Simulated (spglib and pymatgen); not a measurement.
**Rb₂ZrO₃ in Cmc2₁**

Space group Cmc2₁ (No. 36); a = 10.7972 Å, b = 7.3739 Å, c = 5.9003 Å, α = β = γ = 90.00°

| atom | site | symmetry | x | y | z |
|---|---|---|---|---|---|
| Rb | 8b | 1 | 0.3372 | 0.1423 | 0.2557 |
| Zr | 4a | m.. | 0.0000 | 0.0878 | 0.2366 |
| O | 8b | 1 | 0.1241 | 0.0094 | 0.4931 |
| O | 4a | m.. | 0.0000 | 0.3462 | 0.2058 |

Q: Do the factor-group analysis of the Γ-point phonons.

A: Point group mm2, 12 atoms in the primitive cell, 36 modes. Γ = 10A1 + 8A2 + 8B1 + 10B2. Acoustic: A1 + B1 + B2. IR active: 9A1 + 7B1 + 9B2. Raman active: 9A1 + 8A2 + 7B1 + 9B2. Silent: none. (Labels as in phonopy's character tables, standard setting.)

The structure is the DFT-relaxed one (GGA, GGA+U or r2SCAN) of Materials Project entry mp-756156. Analysis: spglib and pymatgen, 0.01 Å.
